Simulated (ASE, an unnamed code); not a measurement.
# C(111) slab, H on the bottom face (153 atoms): support functions against a reference

Aim: test how closely localised support functions follow the reference on C(111) slab, H on the bottom face (153 atoms), and at what cost. A setting counts as converged where the r.m.s. difference of forces stays under 1 % of the r.m.s. force.

Program: the unnamed code. Level of theory: Kohn-Sham DFT, PBEsol, PAW (set soft_2), plane waves. Results are calculated unless marked as measured.

## Step 1: Set-up

The cell holds 153 atoms: 144 C and 9 H. Its edges and angles: a = 7.567 Å, b = 7.567 Å, c = 28.021 Å, α = 90.0°, β = 90.0°, γ = 120.0°. It derives from C (diamond-structure). Diamond-structure C (a = 3.567 Å), (111) slab of 16 atomic planes, 3 x 3 surface cells, H on the broken bonds of the bottom face, 12 Å of vacuum; displaced by a Gaussian of 0.02 Å. Regions: slab, 144 atoms (144 C); hydrogen, 9 atoms (9 H). Vacuum lies along c.

What the set-up can't give: Beside vacuum, support functions can miss their usual error bounds without a warning. The main run has no spin polarisation, so any moments at edges, vacancies or dangling bonds can't form in it. The electron count is odd and the run has no spin polarisation, so levels at the top are partly filled by construction. Only the Γ point is sampled, in a cell whose shortest periodic width is 7 Å.

## Step 2: Plane-wave single point

This run is the reference for what follows, at a cutoff of 420 eV.

The input, input.yaml:

```yaml
crystal:
  lattice:
    - [7.56675, 0.0, 0.0]
    - [-3.78337, 6.553, 0.0]
    - [0.0, 0.0, 28.02071]
  atoms:
    - { symbol: C, position: [0.44636, 0.89411, 0.27116] }
    - { symbol: C, position: [0.33013, 0.99984, 0.25354] }
    - { symbol: C, position: [0.22441, 0.78093, 0.3447] }
    - { symbol: C, position: [0.44432, 0.89064, 0.32626] }
    - { symbol: C, position: [0.33256, 0.00113, 0.4189] }
    - { symbol: C, position: [0.22723, 0.78237, 0.40053] }
    - { symbol: C, position: [0.44776, 0.89072, 0.49252] }
    - { symbol: C, position: [0.32868, 0.99877, 0.47475] }
    - { symbol: C, position: [0.22606, 0.7832, 0.56548] }
    - { symbol: C, position: [0.44608, 0.89189, 0.5476] }
    - { symbol: C, position: [0.33353, 0.99867, 0.63934] }
    - { symbol: C, position: [0.22756, 0.78049, 0.62059] }
    - { symbol: C, position: [0.44091, 0.88667, 0.71231] }
    - { symbol: C, position: [0.33373, 0.99915, 0.69396] }
    - { symbol: C, position: [0.22365, 0.77959, 0.78578] }
    - { symbol: C, position: [0.44706, 0.89072, 0.76701] }
    - { symbol: C, position: [0.44485, 0.5553, 0.27163] }
    - { symbol: C, position: [0.32975, 0.66368, 0.25336] }
    - { symbol: C, position: [0.22075, 0.44885, 0.34445] }
    - { symbol: C, position: [0.44584, 0.55789, 0.32545] }
    - { symbol: C, position: [0.33595, 0.66594, 0.41772] }
    - { symbol: C, position: [0.21903, 0.44587, 0.4022] }
    - { symbol: C, position: [0.44253, 0.55808, 0.4923] }
    - { symbol: C, position: [0.33248, 0.66656, 0.47354] }
    - { symbol: C, position: [0.21858, 0.44625, 0.5655] }
    - { symbol: C, position: [0.43776, 0.55344, 0.54718] }
    - { symbol: C, position: [0.32795, 0.66781, 0.63856] }
    - { symbol: C, position: [0.22371, 0.43997, 0.62007] }
    - { symbol: C, position: [0.44542, 0.55497, 0.71232] }
    - { symbol: C, position: [0.33179, 0.65797, 0.69358] }
    - { symbol: C, position: [0.22341, 0.44207, 0.78557] }
    - { symbol: C, position: [0.44469, 0.5618, 0.76676] }
    [... 115 atom lines left out ...]
    - { symbol: H, position: [0.33504, 0.3313, 0.21555] }
    - { symbol: H, position: [0.66744, 0.66203, 0.21392] }
    - { symbol: H, position: [0.00151, 0.00096, 0.21557] }
    - { symbol: H, position: [0.66661, 0.3345, 0.21362] }
    - { symbol: H, position: [0.99244, 0.66703, 0.21355] }
    - { symbol: H, position: [0.99915, 0.33262, 0.21452] }
kpoints:
  mp_grid: { grid: [1, 1, 1] }
hamiltonian:
  xc: pbesol
scf:
  occupations: { method: gaussian, width: 0.05 }
output:
  forces: true
  populations: true
  dos:
    method: { smearing: { sigma: 0.1 } }
    de: 0.1
    projected:
      site_lists:
        C: [C]
        H: [H]
        hydrogen: [144, 145, 146, 147, 148, 149, 150, 151, 152]
  eigenvalues: true
  write_density: true
  write_potential: true
  volumetric_format: npy
```

Run with:

```console
dft run input.yaml --threads 8 --pin off --max-ram 15872MiB --backend cpu --events-out ev --progress --plain --runs-dir out
```

Numbers of over 12 decimals in the logs are rounded to 6 here.

What it wrote:

```text
Engine: dft, x86_64-unknown-linux-gnu
Pseudopotentials: kind: paw
Pseudopotential: C, paw, valence charge 4, recommended cutoff 420 eV (normal), C.paw
Pseudopotential: H, paw, valence charge 1, recommended cutoff 420 eV (normal), H.paw
[... 3 lines on functional and potentials left out ...]
Crystal: 153 atoms, lattice volume = 1389.404 Å³
Basis set: ecut = 420 eV, 27225 PW (Γ), exchange–correlation on 108×108×384 points (8 copies of the dense FFT grid, shifted against one another)
Bands: 446, of which v1, the nominal top of the filled ones, is band 293 counted from 1 (292 counted from 0)
Symmetry: 1 space group operations
Space group: P1 (ITA 1), of the structure as read, at distance tolerance 1.1e-4 Å
k-points: 1
[... 6 lines on functional and potentials left out ...]
Initial density: superposition of atomic densities (neutral atoms: chi_scale 0, normalization atom), corrected by the library's trained network
Initial wavefunctions: pseudopotential atomic-orbital guess
Functional: x = pbesol(κ = 0.804, μ = 0.123457), c = pbesol(β = 0.046)
SCF iter   1: F=—  HF=-35618.234272 eV  |F-HF|=—  |Δ(HF+E_count)|=         —  Δρ=2.98e-2  dr2=2.69e2  ethr=1.77e-3  ⟨swp⟩=8.0  Hψ=2278  notcnv=0  defer=126
preconditioner: auto → LDOS  [metal: Δε(μ)=0.015 eV  Ē_g=16.090 eV  σ=0.050 eV  W_gap=0.16  n_scr=302 (ndim 8)  ℏωp=24.1 eV  f_vac=0.348  D(μ)=75.48/eV (n_scr^D=734)  β→1.0]
SCF iter   2: F=—  HF=-35616.039780 eV  |F-HF|=—  |Δ(HF+E_count)|=    2.19e0  Δρ=2.73e-2  dr2=1.96e1  ethr=1.77e-3  ⟨swp⟩=3.0  Hψ=518  notcnv=0  defer=144
SCF iter   3: F=—  HF=-35615.307528 eV  |F-HF|=—  |Δ(HF+E_count)|=   7.32e-1  Δρ=1.54e-2  dr2=7.30e0  ethr=1.77e-3  ⟨swp⟩=2.0  Hψ=390  notcnv=0  defer=144
SCF iter   4: F=—  HF=-35615.200948 eV  |F-HF|=—  |Δ(HF+E_count)|=   1.07e-1  Δρ=7.46e-3  dr2=2.73e0  ethr=1.25e-3  ⟨swp⟩=2.0  Hψ=300  notcnv=0  defer=147
SCF iter   5: F=—  HF=-35615.803890 eV  |F-HF|=—  |Δ(HF+E_count)|=   6.03e-1  Δρ=1.97e-2  dr2=1.49e2  ethr=4.67e-4  ⟨swp⟩=2.0  Hψ=521  notcnv=0  defer=142  recentre
SCF iter   6: F=—  HF=-35615.133115 eV  |F-HF|=—  |Δ(HF+E_count)|=   6.71e-1  Δρ=7.44e-3  dr2=2.32e0  ethr=4.67e-4  ⟨swp⟩=2.0  Hψ=326  notcnv=0  defer=142
SCF iter   7: F=—  HF=-35615.150184 eV  |F-HF|=—  |Δ(HF+E_count)|=   1.71e-2  Δρ=7.08e-3  dr2=2.16e0  ethr=3.96e-4  ⟨swp⟩=2.0  Hψ=515  notcnv=0  defer=142
SCF iter   8: F=—  HF=-35615.119312 eV  |F-HF|=—  |Δ(HF+E_count)|=   3.09e-2  Δρ=4.20e-3  dr2=1.24e0  ethr=3.69e-4  ⟨swp⟩=2.0  Hψ=305  notcnv=0  defer=142
SCF iter   9: F=—  HF=-35615.119624 eV  |F-HF|=—  |Δ(HF+E_count)|=   3.12e-4  Δρ=5.18e-3  dr2=1.39e0  ethr=2.12e-4  ⟨swp⟩=2.0  Hψ=306  notcnv=0  defer=142
SCF iter  10: F=—  HF=-35615.121694 eV  |F-HF|=—  |Δ(HF+E_count)|=   2.07e-3  Δρ=4.35e-3  dr2=1.28e0  ethr=2.12e-4  ⟨swp⟩=2.0  Hψ=305  notcnv=0  defer=142
[...]
SCF iter  34: F=—  HF=-35614.956673 eV  |F-HF|=—  |Δ(HF+E_count)|=   8.95e-7  Δρ=1.06e-5  dr2=2.28e-6  ethr=8.63e-10  ⟨swp⟩=2.0  Hψ=395  notcnv=0  defer=142
SCF iter  35: F=—  HF=-35614.956673 eV  |F-HF|=—  |Δ(HF+E_count)|=   4.77e-7  Δρ=8.82e-6  dr2=1.56e-6  ethr=3.89e-10  ⟨swp⟩=2.0  Hψ=306  notcnv=0  defer=142
SCF iter  36: F=—  HF=-35614.956674 eV  |F-HF|=—  |Δ(HF+E_count)|=   1.02e-6  Δρ=6.49e-6  dr2=9.91e-7  ethr=2.67e-10  ⟨swp⟩=2.0  Hψ=597  notcnv=0  defer=142
SCF iter  37: F=—  HF=-35614.956674 eV  |F-HF|=—  |Δ(HF+E_count)|=   1.66e-7  Δρ=5.12e-6  dr2=6.31e-7  ethr=1.69e-10  ⟨swp⟩=2.0  Hψ=457  notcnv=0  defer=142
SCF iter  38: F=—  HF=-35614.956674 eV  |F-HF|=—  |Δ(HF+E_count)|=   1.99e-7  Δρ=3.76e-6  dr2=3.75e-7  ethr=1.08e-10  ⟨swp⟩=2.0  Hψ=392  notcnv=0  defer=142
SCF iter  39: F=—  HF=-35614.956675 eV  |F-HF|=—  |Δ(HF+E_count)|=   5.11e-7  Δρ=2.67e-6  dr2=2.54e-7  ethr=6.42e-11  ⟨swp⟩=2.0  Hψ=318  notcnv=0  defer=142
SCF iter  40: F=—  HF=-35614.956675 eV  |F-HF|=—  |Δ(HF+E_count)|=   9.20e-8  Δρ=2.17e-6  dr2=1.95e-7  ethr=4.34e-11  ⟨swp⟩=2.0  Hψ=380  notcnv=0  defer=142
SCF iter  41: F=—  HF=-35614.956675 eV  |F-HF|=—  |Δ(HF+E_count)|=   5.17e-9  Δρ=1.86e-6  dr2=1.41e-7  ethr=3.34e-11  ⟨swp⟩=2.0  Hψ=404  notcnv=0  defer=142
SCF iter  42: F=—  HF=-35614.956675 eV  |F-HF|=—  |Δ(HF+E_count)|=   1.59e-8  Δρ=1.61e-6  dr2=1.10e-7  ethr=2.40e-11  ⟨swp⟩=2.0  Hψ=490  notcnv=0  defer=142
SCF iter  43: F=-35614.956675 eV  HF=-35614.956675 eV  |F-HF|=5.75e-8  |Δ(HF+E_count)|=   6.62e-9  Δρ=1.38e-6  dr2=8.71e-8  ethr=1.71e-11  ⟨swp⟩=29.0  Hψ=5108  notcnv=0
SCF 1 converged in 43 iterations: F = -35614.956675 eV  dr2 = 8.71e-8
  greatest PAW one-centre occupation: 0.653 electrons in one spin orbital (limit 2), on the C atom at site 46 (counted from 0), in its partial waves of l = 0
WARN: The output density's exchange-correlation potential varies sharply where the density is thin. Do not read a vacuum level from v_tot or v_xc, or from such a field of the output density. On a cell that repeats whose density bears no net charge and no dipole along the vacuum's axis use v_es (v_loc + v_h of the components); [...]
SCF converged after 43 iterations
Free energy (F): -35614.956675 eV
Harris-Foulkes:  -35614.956675 eV  (|F-HF|=5.75e-8)
Internal energy: -35614.788994 eV  (E = F + TS)
E sigma→0 (E₀):  -35614.872834 eV
Entropy (-TS):   -0.167681 eV (-1.096 meV/atom)
Fermi energy:    6.664610 eV
--- Per-component energies (eV) ---
  E_band       = -1695.034719
  E_kinetic    = 13395.325833
  E_local      = -486470.254542  (includes V_loc(G=0)·N_el)
  E_nonlocal   = 3854.158241
  E_hartree    = 238628.245598
  E_xc         = -7017.144017
  E_vxc        = -8739.685673  (∫ρ·V_xc dr)
  E_paw        = -13739.228329  (= ΣΔE_a)
  E_vpaw       = -990.945026  (= ΣTr[D̂ρ^β])
  E_aug_tail   = -0.010660  (compensation charges beyond the density's cutoff)
  E_ewald      = 215731.080409
  E_core_change = 3.038473  (= ΣΔE_core)
  E_smearing   = -0.167681  (= −TS)
  E_closure    = 0.000000  (closes the sum)
  Σ components = -35614.956675   (vs F -35614.956675, Δ=0.00e0)
--- Forces (eV/Å), atoms counted from 1 ---
  atom   1  C      0.09479737    -1.55741339    -0.63343204
  atom   2  C      1.24244690     0.75007519     0.82586840
  atom   3  C     -0.23264790    -0.78163452     0.37361012
  atom   4  C      0.52304716    -0.03753186     0.40469762
  atom   5  C      0.28763130     0.39570404     0.07706394
  atom   6  C     -0.28350500    -1.14150286    -0.47583051
  atom   7  C     -0.79081990    -0.81934227    -0.66154512
  atom   8  C      2.39893429    -0.39747166    -0.79745283
  atom   9  C     -0.17354867    -1.53716313    -0.33699963
  atom  10  C      0.57142573    -0.77856445    -0.26208759
  atom  11  C     -0.00130668     1.03018314    -0.76214054
  atom  12  C     -2.03178128    -0.48232472     0.03744775
  atom  13  C      1.33761306     0.10587753    -1.40951144
  atom  14  C     -0.49208956     0.38387433     0.61529551
[...]
atom 152  H      0.26398064    -0.01127411    -0.73779307
  atom 153  H      0.04565496     0.01437251    -0.53661677
  max |Σ_I F_I| component: 4.70e-4 eV/Å
--- Band table (eV) ---
  k-point 0: bands = ["-15.7428", "-15.3245", "-14.7801", "-14.0962", [... 430 levels ...], "15.1663", "15.1871", "15.2285", "15.2626", "15.3396", "15.3766", "15.4026", "15.4230", "15.4561", "15.5231", "15.7864", "15.8138"]
--- Löwdin populations: 153 sites ---
  site symbol       q [e]
     0      C      3.9609
     1      C      4.1338
     2      C      3.9884
[...]
152      H      0.8354
  spilling = 0.004011 (of n_electrons = 585.000000)
```

The job ended after 45 s (8 threads of Intel Xeon Platinum 8259CL at 2.50GHz (Skylake/Cascade Lake), shared host; peak memory 2.1 GiB; 5 min of CPU time).

The program notes that the exchange-correlation potential is rough where the density is thin.

Read from the output:

```
free energy                             : -35614.9567 eV
free energy per atom                    : -232.7775 eV/atom
SCF cycles                              : 43
r.m.s. force component                  : 1.372 eV/Å
longest force                           : 4.915 eV/Å
Fermi energy                            : 6.665 eV
levels partly filled by over 2 per cent : 8
spilling of the projection              : 0.004011
```

Neighbours are counted within 1.85 Å (C-C), 1.34 Å (C-H).

Length of the force by element and coordination:

```tsv
element	coordination	atoms	mean length of the force (eV/Å)	spread	least	most
C	all	144	2.13	1.16	0.199	4.91
C	3	9	4.20	0.256	3.74	4.64
C	4	135	2.00	1.06	0.199	4.91
H	all	9	1.10	0.717	0.359	2.44
```

Löwdin charges by element and coordination (they lack the spilled electrons, 0.015 e an atom on average):

```tsv
element	coordination	atoms	mean charge (e)	spread	least	most
C	all	144	0.0061	0.0401	-0.159	0.0592
C	3	9	0.0151	0.0163	-0.0203	0.0431
C	4	135	0.0055	0.0411	-0.159	0.0592
H	all	9	0.163	0.0169	0.135	0.185
```

By region:

```tsv
region	atoms	mean length of the force (eV/Å)
slab	144	2.13
hydrogen	9	1.10
```

Density of states as counts of states in windows of 1 eV (from the Fermi level), total and the larger projections:

```tsv
from (eV)	to (eV)	total	C p	C s
-10	-9	41.4	33.3	7.2
-9	-8	35.8	28.7	6.3
-8	-7	26.7	21.7	4.6
-7	-6	59.4	56.7	1.2
-6	-5	53.2	50.6	1.3
-5	-4	28.9	27.6	0.7
-4	-3	51.4	50.0	0.7
-3	-2	14.7	14.6	0.0
-2	-1	10.4	10.1	0.1
-1	0	15.9	14.1	1.6
0	1	6.1	5.4	0.6
1	2	0.0	0.0	0.0
2	3	2.4	0.5	0.2
3	4	22.5	11.6	8.3
4	5	33.5	15.9	6.6
```

Between -23 and -10 eV lie 250 more states.

The levels nearest the highest filled one (over half full), pooled over k-points and spins:

```tsv
level less the highest filled one (eV)	occupation
-0.626	2
-0.541	2
-0.0476	1.87
-0.0352	1.75
-0.0195	1.53
0	1.13
0.0065	0.988
0.0123	0.857
0.0223	0.644
0.0489	0.224
0.275	0
2.32	0
```

Planar average of the electrostatic potential energy along the normal, with the Fermi level as zero, after a running mean with a triangular window 4 Å wide at its base:

```tsv
height (Å)	potential energy (eV)
0.0	4.28
0.7	4.06
1.6	3.80
2.3	3.57
3.2	3.29
3.9	2.95
4.8	1.85
5.5	-0.86
6.4	-6.34
7.2	-10.24
8.0	-11.82
8.8	-11.96
9.5	-11.98
10.4	-11.97
11.1	-12.05
12.0	-12.21
12.7	-12.26
13.6	-12.24
14.3	-12.22
15.2	-12.24
15.9	-12.27
16.8	-12.26
17.5	-12.21
18.4	-12.14
19.1	-12.05
19.8	-11.87
20.7	-11.46
21.5	-10.46
22.3	-6.04
23.1	-0.56
23.9	4.24
24.7	5.16
25.5	5.03
26.3	4.82
27.1	4.55
27.9	4.33
```

Electrostatic potential energy in the ca plane at fractional y = 0.001, with atoms of C and H within 0.2 Å of it. With pseudopotentials it is smooth inside the atoms' cores, unlike the true potential.

Ten even steps from '0' (-53 eV) to '9' (11 eV), each cell a mean:
```
99999999999999996551169999999984026500589999
99999999999999999987789988889987678866889988
99999999999999999998878987778887899988788877
99999999999999999998878987778887899988788877
99999999999999999986688998889987678876889888
99999999999999996651168999999985126511589999
99999999999999982330058999999982005400489999
99999999999999997763379999999985237632689999
99999999999999999988788988888987788887889888
99999999999999999998878887778887889988788876
99999999999999999998878987788888889988888877
99999999999999998886679998889987568865789988
99999999999999984540058999999983016500489999
99999999999999983540058999999983005500489999
99999999999999998874478998889986457744789988
99999999999999999998888987788988889888889887
99999999999999999998878887778887899988888877
99999999999999999988788988789988788888889888
99999999999999998762379999899986237733789999
99999999999999983220058999999982005400489999
```
Columns run along c (16.0 Å, from fractional 0.00 to 0.57 of the cell; values clipped at the 3rd and 97th percentile), rows up along a (7.6 Å). Atoms in or near the plane, at fractional coordinates: C at (0.25, 0.33), C at (0.42, 0.33), C at (0.47, 0.33), C at (0.25, 0.67), C at (0.42, 0.67), C at (0.47, 0.67), C at (0.25, 0.01), C at (0.42, 0.00), C at (0.47, 0.00), H at (0.21, 0.34), H at (0.21, 0.66), H at (0.22, 0.00).

Valence density in the ca plane at fractional y = 0.001, with atoms of C and H within 0.2 Å of it. It is the smooth field of the valence electrons, not physical close to the nuclei.

Ten even steps from '0' (0.0 e/Å³) to '9' (2.0 e/Å³), each cell a mean:
```
00000000000000003678741001100026876688510001
00000000000000000124531112321124532345421122
00000000000000000012332135742223311123321246
00000000000000000012332135742223311123321257
00000000000000000124541112321124532245421123
00000000000000013568841001100025875678510011
00000000000000016999841000000026887888510000
00000000000000003456741001110125865567520011
00000000000000000123432123431124532234421234
00000000000000000002332235752223310113322368
00000000000000000012432124542123321123321256
00000000000000001235641112211125643346421122
00000000000000015778851000000026886688520000
00000000000000015788851000000026887788520000
00000000000000001246741112211125653457521112
00000000000000000013432124531123321124321245
00000000000000000012332236742123310113321256
00000000000000000123432124431124421134321234
00000000000000002457741011110125764467410011
00000000000000016999851000000026898888510000
```
Columns run along c (16.0 Å, from fractional 0.00 to 0.57 of the cell), rows up along a (7.6 Å). Atoms in or near the plane, at fractional coordinates: C at (0.25, 0.33), C at (0.42, 0.33), C at (0.47, 0.33), C at (0.25, 0.67), C at (0.42, 0.67), C at (0.47, 0.67), C at (0.25, 0.01), C at (0.42, 0.00), C at (0.47, 0.00), H at (0.21, 0.34), H at (0.21, 0.66), H at (0.22, 0.00).

Mean Löwdin charges: C +0.01, H +0.16 e (they miss 0.40 % of the electrons, so they add up to more than the cell's charge). Charges this small depend on the projection, at times even in sign. Within 0.4 eV of the Fermi level the largest share is C p (87 % of the projected weight). The potential slopes across the vacuum by 0.30 eV/Å: the slab bears a dipole, and with periodic images along the normal there is no flat vacuum level to read.

## Step 3: Distances and neighbours

These statistics describe the geometry on which the runs were made.

Normalised to the volume that the atoms fill. g(r), total and by pair (bins of 0.2 Å):

```tsv
r (Å)	total	C-C	C-H	H-H
1.00	0.16	0.00	1.48	0.00
1.20	0.07	0.00	0.65	0.00
1.40	0.34	0.38	0.00	0.00
1.60	3.23	3.65	0.00	0.00
1.80	0.00	0.00	0.00	0.00
2.00	0.00	0.00	0.00	0.00
2.20	0.18	0.00	1.59	0.00
2.40	0.89	0.96	0.00	10.10
2.60	3.12	3.41	0.04	27.20
2.80	0.29	0.09	1.93	0.00
3.00	2.65	2.99	0.00	0.00
3.20	0.02	0.00	0.15	0.00
3.40	0.13	0.02	1.00	0.00
3.60	0.90	1.00	0.13	0.00
3.80	1.11	1.25	0.07	0.00
4.00	0.52	0.53	0.41	0.00
4.20	0.15	0.03	1.11	0.00
4.40	2.48	2.70	0.46	12.45
4.60	1.44	1.53	0.73	0.00
4.80	0.03	0.03	0.02	0.00
5.00	0.98	1.00	0.60	9.02
5.20	1.38	1.46	0.80	0.34
5.40	0.42	0.36	0.86	0.00
5.60	1.33	1.48	0.18	0.00
5.80	0.66	0.74	0.06	0.00
6.00	0.08	0.03	0.51	0.00
6.20	0.47	0.44	0.67	0.00
6.40	1.10	1.17	0.60	0.00
```

Bonds by pair of elements; cutoffs follow the first minimum of g(r), held within bounds set by covalent radii, and pairs that aren't listed don't count as bonded:

```tsv
pair A-B	cutoff (Å)	bonds	mean length (Å)	spread (Å)	shortest (Å)	B about A	A about B
C-C	1.85	279	1.54	0.03	1.45	3.88	3.88
C-H	1.34	9	1.09	0.037	1.04	0.062	1
```

How many atoms have how many bonded neighbours:

```tsv
element	mean	1	3	4
C	3.94	0	9	135
H	1	9	0	0
```

Bond angles, per cent of each kind in bins of 5°:

```tsv
angle (°)	C-C-C	C-C-H
100–105	0.5	0.0
105–110	63.3	66.7
110–115	36.2	33.3
```

Bond angles (no mean is given where the spread exceeds 20°):

```tsv
angle	count	mean (°)	spread (°)
C-C-C	810	110	1.7
C-C-H	27	109	2
```

Bond length by coordination (bonds to H left out):

```tsv
element	coordination	atoms	mean bond length (Å)
C	3	9	1.54
C	4	135	1.54
```

With the cutoffs above, 94 % of C atoms have 4 and all H atoms have 1 bonded neighbour. The C-C-C angle averages 110° with a spread of 1.7°.

(Continued in part 2 of 2.)

[Logs are printed without paths, hosts, clocks, repeated set-up lines and the standing remarks that a program may print on its own settings, such as how far it seeks lower states.]

[Hosts, paths, dates, database ids (printed as entryN), source tags and the programs' standing remarks are cut or masked in the printed files.]
